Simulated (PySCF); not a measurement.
Gas-phase reaction: 3 GeHCl + 2 H → GeHCl₃ + 2 GeH₂

Method: PySCF energies (xtb for GFN2) plus ideal-gas RRHO corrections (1 bar). † marks an energy on the PBE0/def2-TZVP geometry and frequencies; other levels use their own. MP2 freezes the core. 6-31G* has spherical d functions here. Open shells (unrestricted): H (multiplicity 2); the rest are closed-shell singlets. GFN2 has no spin-polarisation term. Ge: all electrons, no relativistic terms. GeHCl, GeH₂: computed as isolated molecules; such fragments, hydroxides, amides, oligomers or adducts are transient or little studied in the gas. MP2 isn't extrapolated to the basis-set limit; its ΔH°(298 K) is -444.9 kJ in def2-SVP and -449.3 kJ in def2-TZVPP. The harmonic model lacks anharmonicity and excited electronic states, which grow with temperature; levels with a mode under 35 cm⁻¹ are left out.

```json
[
 {"level": "GFN2-xTB", "ΔE electronic, kJ": "-412", "ΔH°(298 K), kJ": "-386", "ΔS°(298 K), J/K": "-246", "ΔG°(2500 K), kJ": "253"},
 {"level": "HF/6-31G*", "ΔE electronic, kJ": "-373", "ΔH°(298 K), kJ": "-344", "ΔS°(298 K), J/K": "-256", "ΔG°(2500 K), kJ": "322"},
 {"level": "M06-2X/def2-TZVP†", "ΔE electronic, kJ": "-473", "ΔH°(298 K), kJ": "-446", "ΔS°(298 K), J/K": "-252", "ΔG°(2500 K), kJ": "210"},
 {"level": "MP2/def2-TZVPP†", "ΔE electronic, kJ": "-477", "ΔH°(298 K), kJ": "-449", "ΔS°(298 K), J/K": "-252", "ΔG°(2500 K), kJ": "206"},
 {"level": "PBE/def2-TZVP†", "ΔE electronic, kJ": "-427", "ΔH°(298 K), kJ": "-399", "ΔS°(298 K), J/K": "-252", "ΔG°(2500 K), kJ": "256"},
 {"level": "ωB97X-V/def2-TZVP†", "ΔE electronic, kJ": "-484", "ΔH°(298 K), kJ": "-456", "ΔS°(298 K), J/K": "-252", "ΔG°(2500 K), kJ": "199"}
]
```
ΔH° is lowest at ωB97X-V/def2-TZVP† and highest at HF/6-31G*. No reference value is set beside these.
